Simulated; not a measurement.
Job for the program: U-PBE/cc-pV(T+d)Z on AlF, a point of a bond scan (R = 2.925 Å). Files ending in .json are basis or fitting sets from the Basis Set Exchange.

Input for the program:
```yaml
crystal:
  periodic: [false, false, false]
  atoms:
    - {symbol: Al, position_ang: [-0.00000000, -0.00000000, -0.68383978]}
    - {symbol: F, position_ang: [0.00000000, 0.00000000, 2.24147482]}
basis:
  gaussian:
    orbitals: cc-pV_T+d_Z.json
hamiltonian:
  xc: {name: PBE}
magnetization: {spin_polarized: true, initial_magnetization: 0}
```

It printed:

```
WARN dft: RAYON_NUM_THREADS=1 ignored (pool sized by the plan → 1); use --threads N
Functional definition: PBE
integrals: 0.01 GiB planned
432 factors; their error is unknown
mean field: 0.14 GiB planned
mean field evaluation 1: about -9301.0525 eV, gradient 3.9e1 eV
mean field evaluation 2: about -8974.8827 eV, gradient 1.2e2 eV
mean field evaluation 4: about -9306.0745 eV, gradient 1.3e1 eV
mean field evaluation 8: about -9306.0744 eV, gradient 1.3e1 eV
mean field evaluation 16: about -9306.7951 eV, gradient 1.5e-5 eV
mean field evaluation 32: about -9305.4294 eV, gradient 9.7e0 eV
mean field evaluation 64: about -9306.6943 eV, gradient 1.1e0 eV
mean field evaluation 96: about -9306.6809 eV, gradient 1.8e0 eV
mean field -9306.79508970 eV, -342.0184111741 hartree, gradient 1.5e-5 eV, S^2 0.000000; 9 other end points of the search recorded, 0 dependent functions left out
reference -9306.79511671 eV, -342.0184121669 hartree; 11, 11 occupied and 58, 58 virtual orbitals, 432 factors
Total energy: -9306.79511671 eV, -342.0184121669 hartree
```

Self-consistency was reached.

Cost: about 2.2 core-seconds (a rough figure).
